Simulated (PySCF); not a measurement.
Gas-phase reaction: WO₂Cl₂ + 4 ClO = WCl₆ + 6 O

Energies from PySCF (xtb for GFN2), thermal terms from the rigid-rotor harmonic-oscillator model, ideal gas at 1 bar. † marks an energy on the PBE0/def2-TZVP geometry and frequencies; other levels use their own. Open shells (unrestricted): ClO (multiplicity 2, electronic degeneracy 4), O (multiplicity 3, electronic degeneracy 9); the rest are closed-shell singlets. GFN2 has no spin-polarisation term. Spin-orbit splitting is ignored; it lowers the true energy and changes the entropy of ClO, O. B3LYP is the form with VWN-RPA correlation. W: scalar-relativistic def2 core potential, no spin-orbit coupling. The harmonic model lacks anharmonicity and excited electronic states, which grow with temperature; levels with a mode under 35 cm⁻¹ are left out. Soft modes under 120 cm⁻¹ make the harmonic entropy rough for WO₂Cl₂, WCl₆.

```json
[
 {"level": "B3LYP/def2-TZVP†", "ΔE electronic, kJ": "1284", "ΔH°(298 K), kJ": "1273", "ΔS°(298 K), J/K": "139", "ΔG°(1000 K), kJ": "1110"},
 {"level": "BLYP/def2-TZVP†", "ΔE electronic, kJ": "1456", "ΔH°(298 K), kJ": "1446", "ΔS°(298 K), J/K": "139", "ΔG°(1000 K), kJ": "1282"},
 {"level": "GFN2-xTB", "ΔE electronic, kJ": "2760", "ΔH°(298 K), kJ": "2751", "ΔS°(298 K), J/K": "154", "ΔG°(1000 K), kJ": "2572"},
 {"level": "M06-2X/def2-TZVP†", "ΔE electronic, kJ": "1230", "ΔH°(298 K), kJ": "1219", "ΔS°(298 K), J/K": "139", "ΔG°(1000 K), kJ": "1056"},
 {"level": "PBE/def2-TZVP†", "ΔE electronic, kJ": "1495", "ΔH°(298 K), kJ": "1484", "ΔS°(298 K), J/K": "139", "ΔG°(1000 K), kJ": "1321"},
 {"level": "PBE0/def2-SVP†", "ΔE electronic, kJ": "1102", "ΔH°(298 K), kJ": "1091", "ΔS°(298 K), J/K": "139", "ΔG°(1000 K), kJ": "928"},
 {"level": "PBE0/def2-TZVP", "ΔE electronic, kJ": "1231", "ΔH°(298 K), kJ": "1221", "ΔS°(298 K), J/K": "139", "ΔG°(1000 K), kJ": "1058"},
 {"level": "r2SCAN/def2-TZVP†", "ΔE electronic, kJ": "1268", "ΔH°(298 K), kJ": "1257", "ΔS°(298 K), J/K": "139", "ΔG°(1000 K), kJ": "1094"},
 {"level": "LDA/def2-TZVP†", "ΔE electronic, kJ": "1819", "ΔH°(298 K), kJ": "1809", "ΔS°(298 K), J/K": "139", "ΔG°(1000 K), kJ": "1646"},
 {"level": "ωB97X-V/def2-TZVP†", "ΔE electronic, kJ": "1277", "ΔH°(298 K), kJ": "1266", "ΔS°(298 K), J/K": "139", "ΔG°(1000 K), kJ": "1103"}
]
```
ΔH° is lowest at PBE0/def2-SVP† and highest at GFN2-xTB. No reference value is set beside these.
